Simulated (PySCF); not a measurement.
Precursor series Nb F-OH. Isolated molecules, 0 K electronic values unless said otherwise. One relaxed conformer stands for each flexible species; it need not be the lowest.

The HOMO–LUMO gap from two functionals at the same geometries (r2SCAN-D4/def2-SVP), both in PySCF: PBE-D3(BJ)/def2-TZVP and B3LYP-D3(BJ)/def2-TZVP. B3LYP has the VWN-RPA correlation part, as in Gaussian. 

```
species                                  PBE-D3(BJ)/def2-TZVP (eV)  B3LYP-D3(BJ)/def2-TZVP (eV)
---------------------------------------  -------------------------  ---------------------------
0 of 5 F replaced by OH                                       6.01                         8.20
1 of 5 F replaced by OH ([Nb(F)4(OH)])                        5.64                         7.85
2 of 5 F replaced by OH ([Nb(F)3(OH)2])                       5.22                         7.20
3 of 5 F replaced by OH ([Nb(F)2(OH)3])                       5.00                         7.01
4 of 5 F replaced by OH ([Nb(F)(OH)4])                        4.92                         6.93
5 of 5 F replaced by OH ([Nb(OH)5])                           4.51                         6.45
```

Over these rows, drawn at random from the members with no instability flagged (it was tested for open shells, ions and some series alone), PBE minus B3LYP-D3(BJ): mean -2.06 eV, from -2.22 eV to -1.94 eV.
